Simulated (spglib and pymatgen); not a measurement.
## PbIF in P4/nmm

Space group P4/nmm, origin choice 1 (No. 129); a = b = 4.2359 Å, c = 9.4597 Å, α = β = γ = 90.00°

| atom | site | symmetry | x | y | z |
|---|---|---|---|---|---|
| Pb | 2c | 4mm | 0.5000 | 0.0000 | 0.1573 |
| I | 2c | 4mm | 0.0000 | 0.5000 | 0.3282 |
| F | 2a | -4m2 | 0.0000 | 0.0000 | 0.0000 |

Q: Describe the stacking of atomic layers parallel to (101) and the surface mesh of an ideal cut.

A: Surface mesh 4.236 Å × 10.365 Å, angle 90.0°, area 43.90 Å². The stacking repeats (up to a lateral shift) every 3.866 Å. Layers (atoms within 0.1 Å grouped), per mesh:

```
layer  height (Å)  atoms  gap to next (Å)
-----  ----------  -----  ---------------
1            0.00     Pb             0.61
2            0.61      F             0.66
3            1.27      I             0.60
4            1.88      I             0.66
5            2.54      F             0.61
6            3.15     Pb             0.72
```

Coordinates from mp-22969 of the Materials Project (computed, not measured). By spglib and pymatgen, symprec 0.01 Å.
